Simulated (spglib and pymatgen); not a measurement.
```cif
data_Bi8Rh4
_chemical_formula_sum 'Bi8 Rh4'
_space_group_name_H-M_alt 'P21/c'
_space_group_IT_number 14
_space_group_name_Hall '-P 2ybc'
_cell_length_a 6.94890
_cell_length_b 6.86033
_cell_length_c 7.00639
_cell_angle_alpha 90.000
_cell_angle_beta 116.982
_cell_angle_gamma 90.000
loop_
_atom_site_label
_atom_site_type_symbol
_atom_site_symmetry_multiplicity
_atom_site_Wyckoff_symbol
_atom_site_fract_x
_atom_site_fract_y
_atom_site_fract_z
_atom_site_occupancy
Bi1 Bi 4 e 0.14668 0.35896 0.37243 1
Bi2 Bi 4 e 0.65308 0.14170 0.32887 1
Rh1 Rh 4 e 0.27103 0.00067 0.28557 1
```

Question: What layers does a cut along (100) meet, and what is the surface unit cell?

Answer: Surface mesh 6.860 Å × 7.006 Å, angle 90.0°, area 48.07 Å². The stacking repeats (up to a lateral shift) every 6.192 Å. Layers (atoms within 0.1 Å grouped), per mesh:

```json
[
 {"layer": "1", "height (Å)": "0.00", "atoms": "Bi2", "gap to next (Å)": "0.47"},
 {"layer": "2", "height (Å)": "0.47", "atoms": "Rh2", "gap to next (Å)": "0.77"},
 {"layer": "3", "height (Å)": "1.24", "atoms": "Bi2", "gap to next (Å)": "1.82"},
 {"layer": "4", "height (Å)": "3.06", "atoms": "Bi2", "gap to next (Å)": "0.77"},
 {"layer": "5", "height (Å)": "3.83", "atoms": "Rh2", "gap to next (Å)": "0.47"},
 {"layer": "6", "height (Å)": "4.30", "atoms": "Bi2", "gap to next (Å)": "1.90"}
]
```

The structure is the DFT-relaxed one (GGA, GGA+U or r2SCAN) of Materials Project entry mp-23217. Analysis: spglib and pymatgen, 0.01 Å.
